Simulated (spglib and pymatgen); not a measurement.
## MgH₈C₂S₂(NO₂)₂ in P2₁/c

Space group P2₁/c (No. 14); a = 7.9792 Å, b = 9.0924 Å, c = 7.5930 Å, α = 90.00°, β = 115.31°, γ = 90.00°

```json
[
 {"atom": "Mg", "site": "2a", "symmetry": "-1", "x": "0.0000", "y": "0.0000", "z": "0.0000"},
 {"atom": "H", "site": "4e", "symmetry": "1", "x": "0.2462", "y": "0.4424", "z": "0.3446"},
 {"atom": "H", "site": "4e", "symmetry": "1", "x": "0.2085", "y": "0.0375", "z": "0.3925"},
 {"atom": "H", "site": "4e", "symmetry": "1", "x": "0.3252", "y": "0.1205", "z": "0.0549"},
 {"atom": "H", "site": "4e", "symmetry": "1", "x": "0.1241", "y": "0.1942", "z": "0.3200"},
 {"atom": "C", "site": "4e", "symmetry": "1", "x": "0.2690", "y": "0.7092", "z": "0.1408"},
 {"atom": "S", "site": "4e", "symmetry": "1", "x": "0.6035", "y": "0.0606", "z": "0.3108"},
 {"atom": "N", "site": "4e", "symmetry": "1", "x": "0.1764", "y": "0.8161", "z": "0.1028"},
 {"atom": "O", "site": "4e", "symmetry": "1", "x": "0.2082", "y": "0.3862", "z": "0.4341"},
 {"atom": "O", "site": "4e", "symmetry": "1", "x": "0.1152", "y": "0.0904", "z": "0.2796"}
]
```

Task: Generate every atomic position in the conventional cell.

Result: 38 atoms, in fractional coordinates:

```json
[
 {"atom": "Mg", "x": "0.0000", "y": "0.0000", "z": "0.0000"},
 {"atom": "Mg", "x": "0.0000", "y": "0.5000", "z": "0.5000"},
 {"atom": "H", "x": "0.2462", "y": "0.0576", "z": "0.8446"},
 {"atom": "H", "x": "0.2462", "y": "0.4424", "z": "0.3446"},
 {"atom": "H", "x": "0.7538", "y": "0.5576", "z": "0.6554"},
 {"atom": "H", "x": "0.7538", "y": "0.9424", "z": "0.1554"},
 {"atom": "H", "x": "0.2085", "y": "0.0375", "z": "0.3925"},
 {"atom": "H", "x": "0.2085", "y": "0.4625", "z": "0.8925"},
 {"atom": "H", "x": "0.7915", "y": "0.5375", "z": "0.1075"},
 {"atom": "H", "x": "0.7915", "y": "0.9625", "z": "0.6075"},
 {"atom": "H", "x": "0.3252", "y": "0.1205", "z": "0.0549"},
 {"atom": "H", "x": "0.3252", "y": "0.3795", "z": "0.5549"},
 {"atom": "H", "x": "0.6748", "y": "0.6205", "z": "0.4451"},
 {"atom": "H", "x": "0.6748", "y": "0.8795", "z": "0.9451"},
 {"atom": "H", "x": "0.1241", "y": "0.1942", "z": "0.3200"},
 {"atom": "H", "x": "0.1241", "y": "0.3058", "z": "0.8200"},
 {"atom": "H", "x": "0.8759", "y": "0.6942", "z": "0.1800"},
 {"atom": "H", "x": "0.8759", "y": "0.8058", "z": "0.6800"},
 {"atom": "C", "x": "0.2690", "y": "0.7092", "z": "0.1408"},
 {"atom": "C", "x": "0.2690", "y": "0.7908", "z": "0.6408"},
 {"atom": "C", "x": "0.7310", "y": "0.2092", "z": "0.3592"},
 {"atom": "C", "x": "0.7310", "y": "0.2908", "z": "0.8592"},
 {"atom": "S", "x": "0.3965", "y": "0.5606", "z": "0.1892"},
 {"atom": "S", "x": "0.3965", "y": "0.9394", "z": "0.6892"},
 {"atom": "S", "x": "0.6035", "y": "0.0606", "z": "0.3108"},
 {"atom": "S", "x": "0.6035", "y": "0.4394", "z": "0.8108"},
 {"atom": "N", "x": "0.1764", "y": "0.6839", "z": "0.6028"},
 {"atom": "N", "x": "0.1764", "y": "0.8161", "z": "0.1028"},
 {"atom": "N", "x": "0.8236", "y": "0.1839", "z": "0.8972"},
 {"atom": "N", "x": "0.8236", "y": "0.3161", "z": "0.3972"},
 {"atom": "O", "x": "0.2082", "y": "0.1138", "z": "0.9341"},
 {"atom": "O", "x": "0.2082", "y": "0.3862", "z": "0.4341"},
 {"atom": "O", "x": "0.7918", "y": "0.6138", "z": "0.5659"},
 {"atom": "O", "x": "0.7918", "y": "0.8862", "z": "0.0659"},
 {"atom": "O", "x": "0.1152", "y": "0.0904", "z": "0.2796"},
 {"atom": "O", "x": "0.1152", "y": "0.4096", "z": "0.7796"},
 {"atom": "O", "x": "0.8848", "y": "0.5904", "z": "0.2204"},
 {"atom": "O", "x": "0.8848", "y": "0.9096", "z": "0.7204"}
]
```

Structure: Materials Project mp-556025, relaxed with DFT. By spglib and pymatgen, symprec 0.01 Å.
